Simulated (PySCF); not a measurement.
Ligand exchange on a metal centre used in film growth or etching (Hf OH-NH2). All species are isolated molecules in the gas phase. One relaxed conformer stands for each flexible species; it need not be the lowest.

The LUMO from two functionals at the same geometries (BP86-D3(BJ)/def2-SVP), both in PySCF: PBE-D3(BJ)/def2-TZVP and B3LYP-D3(BJ)/def2-TZVP. B3LYP has the VWN-RPA correlation part, as in Gaussian. 

| species | PBE-D3(BJ)/def2-TZVP (eV) |
|---|---|
| 0 of 4 OH replaced by NH2 ([Hf(OH)4]) | -0.62 |
| 2 of 4 OH replaced by NH2 ([Hf(OH)2(NH2)2]) | -0.65 |
| 3 of 4 OH replaced by NH2 ([Hf(OH)(NH2)3]) | -0.57 |
| 4 of 4 OH replaced by NH2 ([Hf(NH2)4]) | -0.57 |

What does B3LYP-D3(BJ)/def2-TZVP give for each?


- 0 of 4 OH replaced by NH2 ([Hf(OH)4]): -0.23
- 2 of 4 OH replaced by NH2 ([Hf(OH)2(NH2)2]): -0.26
- 3 of 4 OH replaced by NH2 ([Hf(OH)(NH2)3]): -0.18
- 4 of 4 OH replaced by NH2 ([Hf(NH2)4]): -0.18
Over these rows, drawn at random from the members with no instability flagged (it was tested for open shells, ions and some series alone), PBE minus B3LYP-D3(BJ): mean -0.39 eV, from -0.39 eV to -0.39 eV.
